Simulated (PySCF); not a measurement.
Gas-phase reaction: HF + C3H8 → CHF + 2 CH4

Computed with PySCF and rigid-rotor harmonic-oscillator thermochemistry at 1 bar. † marks an energy on the PBE0/def2-TZVP geometry and frequencies; other levels use their own. MP2 and CCSD(T) freeze the core. All species are closed-shell singlets. CHF: computed as isolated molecules; such fragments, hydroxides, amides, oligomers or adducts are transient or little studied in the gas. MP2 isn't extrapolated to the basis-set limit. CCSD(T) isn't extrapolated to the basis-set limit.

CCSD(T)/def2-TZVPP† gives ΔH°(298 K) = 369 kJ.

What do PBE0/def2-QZVP†, PBE0/def2-TZVP, MP2/def2-TZVPP† give?

PBE0/def2-QZVP†: 390 kJ; PBE0/def2-TZVP: 383 kJ; MP2/def2-TZVPP†: 404 kJ. For scale, ΔH°(298 K) is 369 kJ at this level, 359 kJ at ωB97M-V/def2-TZVP†, and runs from 297 to 431 kJ over the 20 levels computed.
